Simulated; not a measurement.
Relaxation of [Ga(Me)2(NH3)]+ (intended: bonds 2 C–Ga, 6 C–H, 1 Ga–N, 3 H–N; bond Ga1-N10 stretched by 0.5 A). Method: PBE0/def2-TZVP, restricted as run.

Input for the program:
```yaml
crystal:
  periodic: [false, false, false]
  atoms:
    - { symbol: Ga, position_ang: [0.0199, 0.6376, 0.1745] }
    - { symbol: C, position_ang: [1.5534, 1.2928, -0.9949] }
    - { symbol: H, position_ang: [2.4337, 0.6717, -0.8185] }
    - { symbol: H, position_ang: [1.7898, 2.3313, -0.7554] }
    - { symbol: H, position_ang: [1.2627, 1.2248, -2.0459] }
    - { symbol: C, position_ang: [-1.4959, 0.7617, 1.5272] }
    - { symbol: H, position_ang: [-2.1407, -0.1128, 1.4308] }
    - { symbol: H, position_ang: [-2.0786, 1.6666, 1.3432] }
    - { symbol: H, position_ang: [-1.089, 0.808, 2.5406] }
    - { symbol: N, position_ang: [-0.053, -2.04, -0.5255] }
    - { symbol: H, position_ang: [-0.6761, -2.2111, -1.3178] }
    - { symbol: H, position_ang: [-0.3893, -2.6298, 0.2389] }
    - { symbol: H, position_ang: [0.8635, -2.4009, -0.7972] }
basis:
  gaussian: { orbitals: def2-TZVP }
hamiltonian:
  xc: pbe0
total_charge: 1
magnetization:
  spin_polarized: false
relax:
  f_tol: 0.004
  max_steps: 150
  escape_saddle: false
```

Output:

```
[...]
the calculation of the forces begins
reference -56073.78007738 eV, -2060.6734096706 hartree; 29, 29 occupied and 166, 166 virtual orbitals, 1324 factors
relax step  18: F+E_penalty+E_count = -56073.78004695 eV  Δ(F+E_penalty+E_count) = -2.852e-4 eV  max|allowed force component| = 7.433e-3 eV/Å  Δτ_max = 0.0182 Å  (30 SCF iters, accepted)
these checks for a lower state are left out or cut short: starts, cluster_reference, orbital_swaps, neighbouring_geometries, increment
integrals: 0.12 GiB planned
1324 factors; their error is unknown
mean field: 1.06 GiB planned
mean field -56073.78049241 eV, -2060.6734249224 hartree, gradient 1.4e-5 eV, S^2 0.000000; 0 other end points of the search recorded, 0 dependent functions left out
the calculation of the forces begins
reference -56073.78052276 eV, -2060.6734260379 hartree; 29, 29 occupied and 166, 166 virtual orbitals, 1324 factors
relax step  19: F+E_penalty+E_count = -56073.78049241 eV  Δ(F+E_penalty+E_count) = -4.455e-4 eV  max|allowed force component| = 2.303e-2 eV/Å  Δτ_max = 0.0519 Å  (28 SCF iters, accepted)
these checks for a lower state are left out or cut short: starts, cluster_reference, orbital_swaps, neighbouring_geometries, increment
integrals: 0.12 GiB planned
1324 factors; their error is unknown
mean field: 1.06 GiB planned
mean field -56073.78019834 eV, -2060.6734141155 hartree, gradient 1.4e-5 eV, S^2 0.000000; 0 other end points of the search recorded, 0 dependent functions left out
the calculation of the forces begins
reference -56073.78022862 eV, -2060.6734152285 hartree; 29, 29 occupied and 166, 166 virtual orbitals, 1324 factors
relax step  20: F+E_penalty+E_count = -56073.78019834 eV  Δ(F+E_penalty+E_count) = +2.941e-4 eV  max|allowed force component| = 1.190e-1 eV/Å  Δτ_max = 0.0760 Å  (29 SCF iters, rejected (line search))
these checks for a lower state are left out or cut short: starts, cluster_reference, orbital_swaps, neighbouring_geometries, increment
integrals: 0.12 GiB planned
1324 factors; their error is unknown
mean field: 1.06 GiB planned
mean field -56073.77986342 eV, -2060.6734018075 hartree, gradient 1.4e-5 eV, S^2 0.000000; 0 other end points of the search recorded, 0 dependent functions left out
the calculation of the forces begins
reference -56073.77989372 eV, -2060.6734029213 hartree; 29, 29 occupied and 166, 166 virtual orbitals, 1324 factors
relax step  21: F+E_penalty+E_count = -56073.77986342 eV  Δ(F+E_penalty+E_count) = +6.290e-4 eV  max|allowed force component| = 8.092e-2 eV/Å  Δτ_max = 0.0380 Å  (29 SCF iters, rejected (line search))
these checks for a lower state are left out or cut short: starts, cluster_reference, orbital_swaps, neighbouring_geometries, increment
integrals: 0.12 GiB planned
1324 factors; their error is unknown
mean field: 1.06 GiB planned
mean field evaluation 160: about -56073.7805 eV, gradient 3.8e-1 eV
mean field -56073.78067052 eV, -2060.6734314680 hartree, gradient 1.4e-5 eV, S^2 0.000000; 0 other end points of the search recorded, 0 dependent functions left out
the calculation of the forces begins
reference -56073.78070085 eV, -2060.6734325826 hartree; 29, 29 occupied and 166, 166 virtual orbitals, 1324 factors
relax step  22: F+E_penalty+E_count = -56073.78067052 eV  Δ(F+E_penalty+E_count) = -1.781e-4 eV  max|allowed force component| = 3.671e-3 eV/Å  Δτ_max = 0.0190 Å  (29 SCF iters, accepted)
these checks for a lower state are left out or cut short: starts, cluster_reference, orbital_swaps, neighbouring_geometries, increment
integrals: 0.12 GiB planned
1324 factors; their error is unknown
mean field: 1.06 GiB planned
mean field -56073.78090287 eV, -2060.6734400066 hartree, gradient 1.4e-5 eV, S^2 0.000000; 0 other end points of the search recorded, 0 dependent functions left out
the calculation of the forces begins
reference -56073.78093315 eV, -2060.6734411194 hartree; 29, 29 occupied and 166, 166 virtual orbitals, 1324 factors
relax step  23: F+E_penalty+E_count = -56073.78090287 eV  Δ(F+E_penalty+E_count) = -2.323e-4 eV  max|allowed force component| = 3.363e-2 eV/Å  Δτ_max = 0.0557 Å  (28 SCF iters, accepted)
these checks for a lower state are left out or cut short: starts, cluster_reference, orbital_swaps, neighbouring_geometries, increment
integrals: 0.12 GiB planned
1324 factors; their error is unknown
mean field: 1.06 GiB planned
mean field -56073.78099463 eV, -2060.6734433787 hartree, gradient 1.4e-5 eV, S^2 0.000000; 0 other end points of the search recorded, 0 dependent functions left out
the calculation of the forces begins
reference -56073.78102490 eV, -2060.6734444913 hartree; 29, 29 occupied and 166, 166 virtual orbitals, 1324 factors
relax step  24: F+E_penalty+E_count = -56073.78099463 eV  Δ(F+E_penalty+E_count) = -9.176e-5 eV  max|allowed force component| = 2.232e-2 eV/Å  Δτ_max = 0.0197 Å  (29 SCF iters, accepted)
these checks for a lower state are left out or cut short: starts, cluster_reference, orbital_swaps, neighbouring_geometries, increment
integrals: 0.12 GiB planned
1324 factors; their error is unknown
mean field: 1.06 GiB planned
mean field -56073.78105316 eV, -2060.6734455296 hartree, gradient 1.4e-5 eV, S^2 0.000000; 0 other end points of the search recorded, 0 dependent functions left out
the calculation of the forces begins
reference -56073.78108343 eV, -2060.6734466421 hartree; 29, 29 occupied and 166, 166 virtual orbitals, 1324 factors
relax step  25: F+E_penalty+E_count = -56073.78105316 eV  Δ(F+E_penalty+E_count) = -5.853e-5 eV  max|allowed force component| = 1.056e-2 eV/Å  Δτ_max = 0.0216 Å  (30 SCF iters, accepted)
these checks for a lower state are left out or cut short: starts, cluster_reference, orbital_swaps, neighbouring_geometries, increment
integrals: 0.12 GiB planned
1324 factors; their error is unknown
mean field: 1.06 GiB planned
mean field evaluation 192: about -56073.7811 eV, gradient 1.4e-5 eV
mean field -56073.78107949 eV, -2060.6734464973 hartree, gradient 1.4e-5 eV, S^2 0.000000; 0 other end points of the search recorded, 0 dependent functions left out
the calculation of the forces begins
reference -56073.78110976 eV, -2060.6734476098 hartree; 29, 29 occupied and 166, 166 virtual orbitals, 1324 factors
relax step  26: F+E_penalty+E_count = -56073.78107949 eV  Δ(F+E_penalty+E_count) = -2.633e-5 eV  max|allowed force component| = 4.443e-3 eV/Å  Δτ_max = 0.0096 Å  (30 SCF iters, accepted)
these checks for a lower state are left out or cut short: starts, cluster_reference, orbital_swaps, neighbouring_geometries, increment
integrals: 0.12 GiB planned
1324 factors; their error is unknown
mean field: 1.06 GiB planned
mean field -56073.78108411 eV, -2060.6734466673 hartree, gradient 1.4e-5 eV, S^2 0.000000; 0 other end points of the search recorded, 0 dependent functions left out
the calculation of the forces begins
reference -56073.78111439 eV, -2060.6734477799 hartree; 29, 29 occupied and 166, 166 virtual orbitals, 1324 factors
relax step  27: F+E_penalty+E_count = -56073.78108411 eV  Δ(F+E_penalty+E_count) = -4.626e-6 eV  max|allowed force component| = 3.847e-3 eV/Å  Δτ_max = 0.0067 Å  (30 SCF iters, accepted)
integrals: 0.12 GiB planned
1324 factors; their error is unknown
mean field: 1.06 GiB planned
mean field -56073.78108411 eV, -2060.6734466673 hartree, gradient 1.4e-5 eV, S^2 0.000000; 1 other end points of the search recorded, 0 dependent functions left out
the calculation of the forces begins
reference -56073.78111439 eV, -2060.6734477799 hartree; 29, 29 occupied and 166, 166 virtual orbitals, 1324 factors
Total energy: -56073.78111439 eV, -2060.6734477799 hartree
Atom 0 at     0.000337     0.371684     0.079282 Å, force     0.000555     0.000589     0.001475 eV/Å
Atom 1 at     1.406887     1.129983    -1.003852 Å, force    -0.001671     0.000701    -0.000850 eV/Å
Atom 2 at     2.374765     0.716929    -0.707750 Å, force     0.000457    -0.000084     0.000608 eV/Å
Atom 3 at     1.442297     2.213251    -0.887654 Å, force     0.000192    -0.001047    -0.000082 eV/Å
Atom 4 at     1.245758     0.895097    -2.058867 Å, force     0.000166     0.000409     0.000020 eV/Å
Atom 5 at    -1.408070     0.612416     1.377578 Å, force    -0.001283     0.001531     0.001283 eV/Å
Atom 6 at    -2.354408     0.223808     0.993370 Å, force     0.002348     0.001475     0.001306 eV/Å
Atom 7 at    -1.534362     1.668235     1.617900 Å, force    -0.000182    -0.003847    -0.000741 eV/Å
Atom 8 at    -1.168203     0.073345     2.297998 Å, force    -0.000629     0.001266    -0.002448 eV/Å
Atom 9 at     0.004224    -1.694728    -0.362589 Å, force    -0.000089    -0.001229    -0.000159 eV/Å
Atom 10 at    -0.678252    -1.923780    -1.084301 Å, force     0.000573    -0.000215    -0.000080 eV/Å
Atom 11 at    -0.236086    -2.265985     0.445530 Å, force     0.000021     0.000521    -0.000379 eV/Å
Atom 12 at     0.905513    -2.020354    -0.706645 Å, force    -0.000457    -0.000071     0.000046 eV/Å
Dipole moment:    -0.002222    -0.839053    -0.181929 e Å
```

Vibrations at the relaxed geometry, end of the output:

```
Atom 5 at    -1.408070     0.612416     1.377577 Å, force    -0.001243     0.001506     0.001246 eV/Å
Atom 6 at    -2.354408     0.223808     0.993370 Å, force     0.002337     0.001484     0.001302 eV/Å
Atom 7 at    -1.534362     1.668235     1.617900 Å, force    -0.000181    -0.003837    -0.000748 eV/Å
Atom 8 at    -1.168203     0.073345     2.297998 Å, force    -0.000639     0.001278    -0.002421 eV/Å
Atom 9 at     0.004224    -1.694728    -0.362589 Å, force    -0.000111    -0.001235    -0.000145 eV/Å
Atom 10 at    -0.678252    -1.923780    -1.084301 Å, force     0.000577    -0.000212    -0.000087 eV/Å
Atom 11 at    -0.236086    -2.265985     0.445530 Å, force     0.000035     0.000518    -0.000392 eV/Å
Atom 12 at     0.905513    -2.020354    -0.706645 Å, force    -0.000451    -0.000065     0.000042 eV/Å
Dipole moment:    -0.002223    -0.839053    -0.181929 e Å
Vibrations: 23.98 76.12 77.09 147.91 149.47 149.88 367.52 554.72 622.05 623.67 659.25 665.58 767.85 776.03 792.05 1248.43 1251.68 1321.47 1429.19 1437.04 1437.13 1443.99 1653.70 1653.96 3055.23 3056.50 3137.46 3138.53 3164.03 3164.98 3457.93 3552.89 3564.95 cm⁻¹, zero-point energy 3.014196 eV
```

Outcome: the intended bonds are there; minimum. Bonds are judged by distance (1.2 times the sum of covalent radii, 1.32 for bridging hydrogen, 1.5 where pieces are held stiffly; atoms across a flat four-ring of two O, N, S or halogen bridges, and doubly bridged s-block atoms, are not joined).
